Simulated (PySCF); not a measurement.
Gas-phase reaction: 2 H₂O + 2 FO ⇌ 2 H₂O₂ + F₂

Method: PySCF energies (xtb for GFN2) plus ideal-gas RRHO corrections (1 bar). Table values come from the NASA 1993 polynomials. S°(298 K) at PBE0/def2-TZVP differs from the NASA 1993 table for H₂O₂ (-8 J/mol/K); whether the harmonic model or the table's entry is off was not settled. † marks an energy on the PBE0/def2-TZVP geometry and frequencies; other levels use their own. MP2 freezes the core. 6-31G* has spherical d functions here. Open shells (unrestricted): FO (multiplicity 2, electronic degeneracy 4); the rest are closed-shell singlets. GFN2 has no spin-polarisation term. Spin-orbit splitting is ignored; it lowers the true energy and changes the entropy of FO. B3LYP is the form with VWN-RPA correlation. No R ln 2 is added for the mirror-image form of H₂O₂. MP2 isn't extrapolated to the basis-set limit; its ΔH°(298 K) is -34.5 kJ in def2-SVP and -38.8 kJ in def2-TZVPP. The harmonic model lacks anharmonicity and excited electronic states, which grow with temperature; levels with a mode under 35 cm⁻¹ are left out. Internal rotation in H₂O₂ is treated as a harmonic vibration of one conformer, which makes the entropy rough. The table's entry may be an old estimate for FO (not checked at source). Warning, point group unlike the PBE0 one: H₂O₂ (GFN2-xTB).

log10 K (1 bar standard state):

```tsv
T (K)	table	B3LYP/6-31G*	GFN2-xTB	M06-2X/def2-TZVP†	MP2/def2-SVP†
500	-6.6	-7.3	30.4	-7.3	-4.6
600	-6.8	-7.4	24.1	-7.5	-5.2
800	-7.0	-7.6	16.1	-7.7	-6.0
1400	-7.1	-7.8	6.0	-7.9	-6.9
1800	-7.2	-7.8	3.0	-7.9	-7.2
```
Ten kJ in ΔG° is worth 1.04 decades in K at 500 K and 0.29 at 1800 K.
